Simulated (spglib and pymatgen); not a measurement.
Space group P4₂/mnm (No. 136); a = b = 7.7186 Å, c = 4.9741 Å, α = β = γ = 90.00°

| atom | site | symmetry | x | y | z |
|---|---|---|---|---|---|
| Sr | 2a | m.mm | 0.0000 | 0.0000 | 0.0000 |
| I | 4f | m.2m | 0.3019 | 0.3019 | 0.0000 |

All I atoms are moved by 0.15 Å along [110], the rest is kept.

Task: Give the symmetry of the changed crystal and its independent sites.

Result: Orthorhombic, point group mm2 (order 4, from 16), Pearson symbol oS12. Sites in one of the equivalent settings:

Space group Amm2 (No. 38); a = 4.9741 Å, b = c = 10.9157 Å, α = β = γ = 90.00°

```json
[
 {"atom": "Sr", "site": "2a", "symmetry": "mm2", "x": "0.0000", "y": "0.0000", "z": "0.0000"},
 {"atom": "Sr", "site": "2b", "symmetry": "mm2", "x": "0.5000", "y": "0.0000", "z": "0.5000"},
 {"atom": "I", "site": "2a", "symmetry": "mm2", "x": "0.0000", "y": "0.0000", "z": "0.3157"},
 {"atom": "I", "site": "2a", "symmetry": "mm2", "x": "0.0000", "y": "0.0000", "z": "0.7118"},
 {"atom": "I", "site": "4e", "symmetry": "m..", "x": "0.5000", "y": "0.1981", "z": "0.0137"}
]
```

The structure is the DFT-relaxed one (GGA, GGA+U or r2SCAN) of Materials Project entry mp-1187178. Worked out with spglib and pymatgen to 0.01 Å.
